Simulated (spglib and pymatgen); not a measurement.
## Na3BrCl2 in P-3m1

Space group P-3m1 (No. 164); a = 4.029 Å, b = 4.029 Å, c = 9.874 Å, α = 90.00°, β = 90.00°, γ = 120.00°

| atom | site | symmetry | x | y | z |
|---|---|---|---|---|---|
| Na | 1b | -3m. | 0.0000 | 0.0000 | 0.5000 |
| Na | 2d | 3m. | 0.3333 | 0.6667 | 0.1781 |
| Br | 1a | -3m. | 0.0000 | 0.0000 | 0.0000 |
| Cl | 2d | 3m. | 0.6667 | 0.3333 | 0.3389 |

In a 2×2×2 supercell of the conventional cell, repeated periodically, the Br atom at (0.0000, 0.0000, 0.0000) of the first cell is removed; no atom relaxes.

Q: Which space group has the crystal after this change?

A: Trigonal, point group -3m (order 12, from 12), Pearson symbol hP47. Sites in one of the equivalent settings:

Space group P-3m1 (No. 164); a = 8.058 Å, b = 8.058 Å, c = 19.747 Å, α = 90.00°, β = 90.00°, γ = 120.00°

```csv
atom,site,symmetry,x,y,z
Na,2c,3m.,0.0000,0.0000,0.2500
Na,6i,.m.,0.5000,0.5000,0.2500
Na,6i,.m.,0.1667,0.3333,0.0890
Na,6i,.m.,0.3333,0.1667,0.4110
Na,2d,3m.,0.6667,0.3333,0.0890
Na,2d,3m.,0.3333,0.6667,0.4110
Br,1b,-3m.,0.0000,0.0000,0.5000
Br,3e,.2/m.,0.0000,0.5000,0.0000
Br,3f,.2/m.,0.5000,0.5000,0.5000
Cl,6i,.m.,0.1667,0.3333,0.3305
Cl,6i,.m.,0.3333,0.1667,0.1695
Cl,2d,3m.,0.6667,0.3333,0.3305
Cl,2d,3m.,0.3333,0.6667,0.1695
```

Structure: Materials Project mp-1221224, relaxed with DFT. Analysis: spglib and pymatgen, 0.01 Å.
